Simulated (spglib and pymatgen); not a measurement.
# Ba(NiP2)2: a form to analyse

Ba(NiP2)2: orthorhombic, a = 5.8357 Å, b = 6.3937 Å, c = 6.6099 Å, α = 90.00°, β = 90.00°, γ = 90.00°.

### Question
Compute d for (121) and (1 -2 1) and their interplanar angle.

### Answer
d(121) = 2.581 Å, d(1 -2 1) = 2.581 Å, angle between normals 107.7°; both lie in the zone [1 0 -1].

### Question
Compute d for (312) and (3 -1 0) and their interplanar angle.

### Answer
d(312) = 1.622 Å, d(3 -1 0) = 1.861 Å, angle between normals 43.6°; both lie in the zone [1 3 -3].

### Question
Compute d for (1 -1 2) and (-1 3 1) and their interplanar angle.

### Answer
d(1 -1 2) = 2.623 Å, d(-1 3 1) = 1.916 Å, angle between normals 106.6°; both lie in the zone [-7 -3 2].

Coordinates from mp-571420 of the Materials Project (computed, not measured). Analysis: spglib and pymatgen, 0.01 Å.
